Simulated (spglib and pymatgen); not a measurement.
Ca(TiS2)4: trigonal, a = 6.8744 Å, b = 6.8744 Å, c = 20.1761 Å, α = 90.00°, β = 90.00°, γ = 120.00°.

Task: Give the spacings of the planes (1 1 -1) and (3 3 -2) and the angle between them.

Result: d(1 1 -1) = 3.388 Å, d(3 3 -2) = 1.138 Å, angle between normals 3.2°; both lie in the zone [1 -1 0].

Task: Compute d for (-1 1 2) and (313) and their interplanar angle.

Result: d(-1 1 2) = 5.127 Å, d(313) = 1.604 Å, angle between normals 96.4°; both lie in the zone [1 9 -4].

Task: Compute d for (1 -2 3) and (2 0 -1) and their interplanar angle.

Result: d(1 -2 3) = 3.061 Å, d(2 0 -1) = 2.945 Å, angle between normals 93.8°; both lie in the zone [274].

The structure is the DFT-relaxed one (GGA, GGA+U or r2SCAN) of Materials Project entry mp-1386933. By spglib and pymatgen, symprec 0.01 Å.
